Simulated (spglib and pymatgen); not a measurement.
A powder of TmZn12 is tetragonal.

Simulated powder pattern, Cu Kα, λ = 1.54184 Å (kinematic, ideal powder, no thermal factors, no anomalous dispersion; the 18 strongest lines at most, above 1 %, up to 2θ = 90°):

| 2θ (°) | I/Imax (%) |
|---|---|
| 28.78 | 23 |
| 32.37 | 11 |
| 35.25 | 17 |
| 35.48 | 50 |
| 41.02 | 72 |
| 41.23 | 100 |
| 41.29 | 54 |
| 46.19 | 31 |
| 46.43 | 14 |
| 59.62 | 9.7 |
| 63.42 | 8.9 |
| 67.34 | 22 |
| 73.25 | 9.7 |
| 74.55 | 9.1 |
| 75.10 | 22 |
| 75.24 | 19 |
| 88.98 | 11 |
| 89.51 | 11 |

**Question.** What lattice and cell parameters give these lines?

**Answer.** Centring I, a = b = 8.746 Å, c = 5.092 Å, α = β = γ = 90.00°. Lines: 28.78° (211), 32.37° (310), 35.25° (002), 35.48° (301), 41.02° (202), 41.23° (321), 41.29° (400), 46.19° (222), 46.43° (420), 59.62° (422), 63.42° (303), 67.34° (323), 73.25° (532), 74.55° (004), 75.10° (602), 75.24° (631), 88.98° (404), 89.51° (642). The structure behind the pattern has space group I4/mmm (No. 139); the lines alone need not fix it.

Structure: Materials Project mp-1103916, relaxed with DFT. (spglib and pymatgen; tolerance 0.01 Å.)
